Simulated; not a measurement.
HAlFS, SMILES `[F][Al-][SH]` (excited triplet; F–Al–S–H torsion 85°) (charge -1, multiplicity 3). This triplet is an excited state, 1.76 eV above the relaxed singlet at the level frozen-core CCSD(T)/aug-cc-pVTZ // PBE0-D3(BJ)/def2-TZVPD.

Computed with LC-ωPBE/aug-cc-pVTZ // PBE0-D3(BJ)/def2-TZVPD run with an electronic-structure code.

Input for the program:
```yaml
crystal:
  periodic: [false, false, false]
  atoms:
    - { symbol: F, position_ang: [2.060749, -0.543374, 0.151823] }
    - { symbol: Al, position_ang: [0.89456, 0.601449, -0.346781] }
    - { symbol: S, position_ang: [-1.199984, 0.421803, 0.515165] }
    - { symbol: H, position_ang: [-1.755326, -0.479877, -0.320208] }
basis:
  gaussian: { orbitals: aug-cc-pVTZ }
hamiltonian:
  xc: lc_wpbe
total_charge: -1
magnetization:
  spin_polarized: true
  initial_magnetization: 2
```

Output:

```
Functional definition: LC-wPBE
959 factors; their error is unknown
368 factors; integrals over basis functions are off by at most 3.6e-5 eV
mean field evaluation 1: about -20160.8066 eV, gradient 1.3e1 eV
mean field evaluation 2: about -20162.0351 eV, gradient 1.1e1 eV
mean field evaluation 4: about -20162.6418 eV, gradient 1.7e0 eV
mean field evaluation 8: about -20162.8299 eV, gradient 1.9e-1 eV
mean field evaluation 16: about -20162.8035 eV, gradient 1.5e-3 eV
mean field -20162.80351643 eV, -740.9693623896 hartree, gradient 4.8e-5 eV, S^2 2.002368; 2 other end points of the search recorded, 0 dependent functions left out
reference -20162.80351644 eV, -740.9693623901 hartree; 21, 19 occupied and 148, 150 virtual orbitals, 959 factors
Total energy: -20162.80351644 eV, -740.9693623901 hartree
```
